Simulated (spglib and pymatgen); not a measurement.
An unreduced description of a crystal follows.

```
Ce(AlPd)2
1.0
    1.84785    -3.47510     4.65168
   -0.04305    10.54275     3.90228
   -3.58663    -8.43580    -4.87731
Al Ce Pd
4 2 4
Cartesian
 -1.93752  -1.22363   1.66111
 -2.38979  -3.69876  -2.00377
 -1.46587  -5.43631   0.32207
 -1.96120   2.63131   0.55948
 -3.31074  -0.54283  -1.27571
 -0.58797   1.95051   3.49630
 -1.09320   4.67286   1.73983
 -0.59648   0.51914   0.43489
  0.32745  -1.21841   2.76073
  0.78111   5.17062   5.35806
```

**Question.** Determine the space group and list the independent atoms.

**Answer.** Tetragonal, point group 4/mmm, Pearson symbol tP10; the primitive cell holds 10 atoms. Sites, in one of the equivalent choices of origin:

Space group P4/nmm, origin choice 1 (No. 129); a = 4.309 Å, b = 4.309 Å, c = 10.383 Å, α = 90.00°, β = 90.00°, γ = 90.00°

| atom | site | symmetry | x | y | z |
|---|---|---|---|---|---|
| Ce | 2c | 4mm | 0.0000 | 0.5000 | 0.2492 |
| Al | 2c | 4mm | 0.5000 | 0.0000 | 0.3745 |
| Al | 2a | -4m2 | 0.0000 | 0.0000 | 0.0000 |
| Pd | 2c | 4mm | 0.5000 | 0.0000 | 0.1325 |
| Pd | 2b | -4m2 | 0.5000 | 0.5000 | 0.5000 |

The structure is the DFT-relaxed one (GGA, GGA+U or r2SCAN) of Materials Project entry mp-1078340. (spglib and pymatgen; tolerance 0.01 Å.)
